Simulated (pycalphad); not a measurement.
Source of the numbers: pycalphad with the COST 507 light-alloy database (1999); pressure 1 atm. No gas phase is included, though pure Zn would boil below 1450 K. These are 1990s assessments: newer ones move some temperatures and phases.

Q: How does the equilibrium phase assembly of Zn-5.2Sn-85.2Al (at.%) change on cooling from 1450 K to 350 K?

A: 
| T (K) | phases above | phases below |
|---|---|---|
| 875.0 | liquid | fcc + liquid |
| 510.5 | fcc + liquid | fcc + hcp (Zn) + liquid |
| 470.7 | fcc + hcp (Zn) + liquid | bct (Sn) + fcc + hcp (Zn) |
Changes were sought between steps of 50 K, so a narrower field can be missed.
